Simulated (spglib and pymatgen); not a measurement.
# BiPbBrO2 structure problem

The cell below is in an arbitrary setting: basis, origin, orientation and order of atoms are not standard.

```
CELL_PARAMETERS angstrom
     -2.00495     2.00495     6.59658
      4.00990    -4.00990     0.00000
      2.00495     2.00495    -6.59658
ATOMIC_POSITIONS crystal
  Bi 0.39855 0.74674 0.79851
  Br 0.70579 0.40036 0.79851
  O  0.73103 0.66298 0.29851
  O  0.73103 0.16298 0.29851
  Pb 0.02203 0.05848 0.79851
```

Q: Determine the space group and list the independent atoms.

A: Tetragonal, point group 4mm, Pearson symbol tI10; the primitive cell holds 5 atoms. Sites, in one of the equivalent choices of origin:

Space group I4mm (No. 107); a = 4.010 Å, b = 4.010 Å, c = 13.193 Å, α = 90.00°, β = 90.00°, γ = 90.00°

| atom | site | symmetry | x | y | z |
|---|---|---|---|---|---|
| Bi | 2a | 4mm | 0.0000 | 0.0000 | 0.3404 |
| Pb | 2a | 4mm | 0.0000 | 0.0000 | 0.6522 |
| Br | 2a | 4mm | 0.0000 | 0.0000 | 0.9940 |
| O | 4b | 2mm. | 0.0000 | 0.5000 | 0.2567 |

The structure is the DFT-relaxed one (GGA, GGA+U or r2SCAN) of Materials Project entry mp-1227444. Analysis: spglib and pymatgen, 0.01 Å.
